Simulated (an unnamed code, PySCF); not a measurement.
Wanted: the gas-phase enthalpy of formation of CC1=C(F)OC1 at 298 K. Reaction (SMILES): CC1=C(F)OC1 + 5 C (CH4) + O (H2O) -> C=C (C2H4) + 2 CC (C2H6) + CF (CH3F) [fluoromethane] + 2 CO (CH4O) [methanol]; bond separation energy.

Each molecule is optimised on its own at B3LYP-D3(BJ)/def2-TZVP (unnamed code), one conformer each, not searched for the lowest. Valence correlation only, unless marked. Open shells are spin-unrestricted. No spin-orbit coupling. Non-relativistic. Basis-set limits of correlation are two-point, X^-3; Hartree-Fock from the larger set. The bracket is a focal-point correction in the basis named. Thermal terms are rigid-rotor harmonic-oscillator values from B3LYP-D3(BJ) frequencies (unnamed code or PySCF) at 298.15 K and 1 atm. 1 Eh = 627.5095 kcal/mol. PBE is always shown; the other two functionals were drawn at random. The atomisation route leaves out scalar relativity and anharmonic zero-point terms, the atoms' spin-orbit terms, and in the frozen-core level the core correlation. Atomic data: G2/97 table in ASE.

Tabulated enthalpies of formation of the partners: C (CH4) -17.8 kcal/mol, ATcT 1.112; C=C (C2H4) 12.6 kcal/mol, ATcT 1.112; CC (C2H6) -20.0 kcal/mol, ATcT 1.112; CF (CH3F) -56.5 kcal/mol, ATcT 1.112; CO (CH4O) -48.0 kcal/mol, ATcT 1.112; O (H2O) -57.8 kcal/mol, ATcT 1.112.

```tsv
level	computed ΔH of the reaction (kcal/mol)	ΔHf by atomisation and measured atoms (kcal/mol)
PBE/def2-TZVPD (unnamed code)	16.2	-86.0
wB97M-V/def2-TZVPD (unnamed code)	11.8	-48.3
wB97X-V/def2-TZVPD (unnamed code)	10.8	-47.4
RI-MP2/CBS(cc-pVTZ,cc-pVQZ)+[CCSD(T)-MP2]/cc-pVTZ (unnamed code)	11.0	-43.8
```

Task: Derive ΔHf from the reaction at each level, and compare how far the levels part by the two routes.

Result: 
The partners sum to -33.1 kcal/mol (products minus other reactants), so ΔHf = (-33.1 - ΔH):
- PBE/def2-TZVPD: -49.3
- wB97M-V/def2-TZVPD: -44.9
- wB97X-V/def2-TZVPD: -43.9
- RI-MP2/CBS(cc-pVTZ,cc-pVQZ)+[CCSD(T)-MP2]/cc-pVTZ: -44.1
All levels span 5.4 kcal/mol by the reaction and 42.2 by atomisation; without PBE they span 1.0 and 4.5. The target has no sound value in the tables used.
